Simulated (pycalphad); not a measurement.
Computed with pycalphad from the COST 507 light-alloy database (1999), at 1 atm. The data set is of 1999 and partly superseded. Amounts are mole fractions of atoms. Kinetics are ignored, which matters at the lower temperatures.

Q: Give the equilibrium state of Ti-46.2Fe (wt.%) at 710 K.

A: 
```
T = 710.00 K, P = 101325 Pa, N = 1 mol of atoms
G = -44581 J/mol, H = -4681 J/mol, S = 56.20 J/(mol K)  (SER reference)
chemical potentials (J/mol): Ti -27303, Fe -68052
phase             fraction      x(Ti)      x(Fe)
FETI                0.8480     0.5000     0.5000
HCP_A3              0.1520     0.9999   0.000112
```

Q: Give the equilibrium state of Ti-46.2Fe (wt.%) at 870 K.

A: 
```
T = 870.00 K, P = 101325 Pa, N = 1 mol of atoms
G = -54087 J/mol, H = 1136 J/mol, S = 63.48 J/(mol K)  (SER reference)
chemical potentials (J/mol): Ti -36749, Fe -77641
phase             fraction      x(Ti)      x(Fe)
FETI                0.7964     0.5000     0.5000
BCC_A2              0.2036     0.8732     0.1268
```

Database names, with the compositions (at.%) that they take in these runs: FETI: Ti 50 Fe 50. BCC_A2 is bcc; HCP_A3 is hcp.
